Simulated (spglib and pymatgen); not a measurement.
Total pair distribution g(r) of the ideal crystal, all pairs weighted alike, broadened by a Gaussian of σ = 0.08 Å:

```json
[
 {"r (Å)": "2.4", "g(r)": "0.00"},
 {"r (Å)": "2.5", "g(r)": "0.06"},
 {"r (Å)": "2.6", "g(r)": "1.02"},
 {"r (Å)": "2.7", "g(r)": "3.85"},
 {"r (Å)": "2.8", "g(r)": "3.07"},
 {"r (Å)": "2.9", "g(r)": "0.51"},
 {"r (Å)": "3.0", "g(r)": "0.02"},
 {"r (Å)": "3.1", "g(r)": "0.10"},
 {"r (Å)": "3.2", "g(r)": "1.14"},
 {"r (Å)": "3.3", "g(r)": "2.88"},
 {"r (Å)": "3.4", "g(r)": "1.53"},
 {"r (Å)": "3.5", "g(r)": "0.20"},
 {"r (Å)": "3.6", "g(r)": "0.37"},
 {"r (Å)": "3.7", "g(r)": "1.11"},
 {"r (Å)": "3.8", "g(r)": "0.81"},
 {"r (Å)": "3.9", "g(r)": "1.46"},
 {"r (Å)": "4.0", "g(r)": "3.86"},
 {"r (Å)": "4.1", "g(r)": "2.29"},
 {"r (Å)": "4.2", "g(r)": "0.29"},
 {"r (Å)": "4.3", "g(r)": "0.18"},
 {"r (Å)": "4.4", "g(r)": "1.11"},
 {"r (Å)": "4.5", "g(r)": "1.47"},
 {"r (Å)": "4.6", "g(r)": "0.42"},
 {"r (Å)": "4.7", "g(r)": "0.20"},
 {"r (Å)": "4.8", "g(r)": "1.00"},
 {"r (Å)": "4.9", "g(r)": "1.20"},
 {"r (Å)": "5.0", "g(r)": "0.35"},
 {"r (Å)": "5.1", "g(r)": "0.60"},
 {"r (Å)": "5.2", "g(r)": "1.82"},
 {"r (Å)": "5.3", "g(r)": "1.53"},
 {"r (Å)": "5.4", "g(r)": "0.65"},
 {"r (Å)": "5.5", "g(r)": "0.53"},
 {"r (Å)": "5.6", "g(r)": "0.17"},
 {"r (Å)": "5.7", "g(r)": "0.01"},
 {"r (Å)": "5.8", "g(r)": "0.03"},
 {"r (Å)": "5.9", "g(r)": "0.34"},
 {"r (Å)": "6.0", "g(r)": "0.89"}
]
```

Task: Pick the candidate that matches the pair distribution.
A. Rb3InS3, C2/m (No. 12), a = 9.0088 Å, b = 13.6650 Å, c = 7.9328 Å, α = γ = 90.00°, β = 101.45°
B. Rb2Ni3S4, Fmmm (No. 69), a = 5.8621 Å, b = 9.9371 Å, c = 13.7585 Å, α = β = γ = 90.00°
C. LiErS2, R-3m, hexagonal axes (No. 166), a = b = 3.8616 Å, c = 18.3512 Å, α = β = 90.00°, γ = 120.00°
D. RbErS2, R-3m, hexagonal axes (No. 166), a = b = 4.0197 Å, c = 22.9284 Å, α = β = 90.00°, γ = 120.00°

Result: D, RbErS2, R-3m, hexagonal axes (No. 166), a = b = 4.0197 Å, c = 22.9284 Å, α = β = 90.00°, γ = 120.00°

Other candidates: Rb3InS3, DFT-relaxed, Materials Project mp-22303; Rb2Ni3S4, DFT-relaxed, Materials Project mp-1079718; LiErS2, DFT-relaxed, Materials Project mp-15791.

The structure is the DFT-relaxed one (GGA, GGA+U or r2SCAN) of Materials Project entry mp-9367. By spglib and pymatgen, symprec 0.01 Å.
